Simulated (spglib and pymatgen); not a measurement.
An unreduced description of a crystal follows.

```
CELL_PARAMETERS angstrom
      0.00000    -2.05674     6.21377
     -1.78119    -3.08510     0.00000
      0.00000    -2.05674   -12.42755
ATOMIC_POSITIONS crystal
  K  0.50268 0.42133 0.95257
  O  0.27237 0.42133 0.18288
  O  0.73299 0.42133 0.72226
  Sm 0.00268 0.42133 0.45257
```

Determine the space group and list the independent atoms.

Trigonal, point group -3m, Pearson symbol hR4; the primitive cell holds 4 atoms. Sites, in one of the equivalent choices of origin:

Space group R-3m, hexagonal axes (No. 166); a = b = 3.5624 Å, c = 18.6413 Å, α = β = 90.00°, γ = 120.00°

| atom | site | symmetry | x | y | z |
|---|---|---|---|---|---|
| K | 3a | -3m | 0.0000 | 0.0000 | 0.0000 |
| Sm | 3b | -3m | 0.0000 | 0.0000 | 0.5000 |
| O | 6c | 3m | 0.0000 | 0.0000 | 0.2303 |

The structure is the DFT-relaxed one (GGA, GGA+U or r2SCAN) of Materials Project entry mp-1178133. Worked out with spglib and pymatgen to 0.01 Å.
